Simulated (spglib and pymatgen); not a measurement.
Space group Fm-3m (No. 225); a = b = c = 8.417 Å, α = β = γ = 90.00°

```json
[
 {"atom": "Rb", "site": "8c", "symmetry": "-43m", "x": "0.2500", "y": "0.2500", "z": "0.2500"},
 {"atom": "Mn", "site": "4a", "symmetry": "m-3m", "x": "0.0000", "y": "0.0000", "z": "0.0000"},
 {"atom": "F", "site": "24e", "symmetry": "4m.m", "x": "0.0000", "y": "0.0000", "z": "0.2158"}
]
```

Question: Treat the ions as point charges Rb +1, Mn +4, F -1: what are the Madelung potentials and the lattice sum per formula unit?

Answer: Ewald energy -127.18 eV per Rb2MnF6 (-12271 kJ/mol). Potentials: Rb (8c) -9.11 V, Mn (4a) -38.44 V, F (24e) 13.73 V (zero of potential: the cell average). This is the point-charge term alone, without repulsion, polarisation or covalency.

Coordinates from mp-558111 of the Materials Project (computed, not measured). (spglib and pymatgen; tolerance 0.01 Å.)
